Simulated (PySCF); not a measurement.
Gas-phase reaction: 2 SnCl3 + 4 H2 = 2 SnH4 + 3 Cl2

Computed with PySCF (xtb for GFN2) and rigid-rotor harmonic-oscillator thermochemistry at 1 bar. † marks an energy on the PBE0/def2-TZVP geometry and frequencies; other levels use their own. Open shells (unrestricted): SnCl3 (multiplicity 2); the rest are closed-shell singlets. GFN2 has no spin-polarisation term. Sn: scalar-relativistic def2 core potential, no spin-orbit coupling. SnCl3: computed as isolated molecules; such fragments, hydroxides, amides, oligomers or adducts are transient or little studied in the gas. The harmonic model lacks anharmonicity and excited electronic states, which grow with temperature; levels with a mode under 35 cm⁻¹ are left out. Soft modes under 120 cm⁻¹ make the harmonic entropy rough for SnCl3.

ΔH° and ΔS° at 298 K: BLYP/def2-TZVP† 843 kJ, -99 J/K; GFN2-xTB 713 kJ, -127 J/K; M06-2X/def2-TZVP† 942 kJ, -99 J/K; PBE0/def2-QZVP† 817 kJ, -99 J/K; PBE0/def2-SVP† 847 kJ, -99 J/K; PBE0/def2-TZVP 820 kJ, -99 J/K.

**Question.** With the heat capacities included, give log10 K (1 bar) at 500, 800, 1000, 1800, 2500 K from BLYP/def2-TZVP†, GFN2-xTB, M06-2X/def2-TZVP†, PBE0/def2-QZVP†, PBE0/def2-SVP†, PBE0/def2-TZVP.

**Answer.** 
```
T (K)  BLYP/def2-TZVP†  GFN2-xTB  M06-2X/def2-TZVP†  PBE0/def2-QZVP†  PBE0/def2-SVP†  PBE0/def2-TZVP
-----  ---------------  --------  -----------------  ---------------  --------------  --------------
500              -93.6     -81.5             -103.9            -90.9           -94.0           -91.2
800              -61.1     -54.1              -67.6            -59.4           -61.4           -59.6
1000             -50.3     -45.0              -55.5            -49.0           -50.5           -49.1
1800             -31.1     -28.8              -33.9            -30.3           -31.2           -30.4
2500             -24.2     -23.0              -26.3            -23.7           -24.3           -23.7
```
